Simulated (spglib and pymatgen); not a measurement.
**NaSr$_{2}$OsO$_{6}$: a form to analyse**

Here is the system:

```xyz
10
Lattice="0.0000 4.0929 4.0929 4.0929 0.0000 4.0929 4.0929 4.0929 0.0000" Properties=species:S:1:pos:R:3 pbc="T T T"
Na     4.0929     4.0929     4.0929
Sr     2.0464     2.0464     2.0464
Sr     6.1393     6.1393     6.1393
Os     0.0000     0.0000     0.0000
O      1.8973     4.0929     4.0929
O      6.2885     4.0929     4.0929
O      4.0929     1.8973     4.0929
O      4.0929     6.2885     4.0929
O      4.0929     4.0929     1.8973
O      4.0929     4.0929     6.2885
```

### Question
Find the space group, the conventional cell and the occupied Wyckoff positions.

### Answer
Cubic, point group m-3m, Pearson symbol cF40; the primitive cell holds 10 atoms. Sites, in one of the equivalent choices of origin:

Space group Fm-3m (No. 225); a = 8.1858 Å, b = 8.1858 Å, c = 8.1858 Å, α = 90.00°, β = 90.00°, γ = 90.00°

| atom | site | symmetry | x | y | z |
|---|---|---|---|---|---|
| Na | 4b | m-3m | 0.5000 | 0.5000 | 0.5000 |
| Sr | 8c | -43m | 0.2500 | 0.2500 | 0.2500 |
| Os | 4a | m-3m | 0.0000 | 0.0000 | 0.0000 |
| O | 24e | 4m.m | 0.0000 | 0.0000 | 0.2318 |

Coordinates from mp-1205676 of the Materials Project (computed, not measured). Analysis: spglib and pymatgen, 0.01 Å.
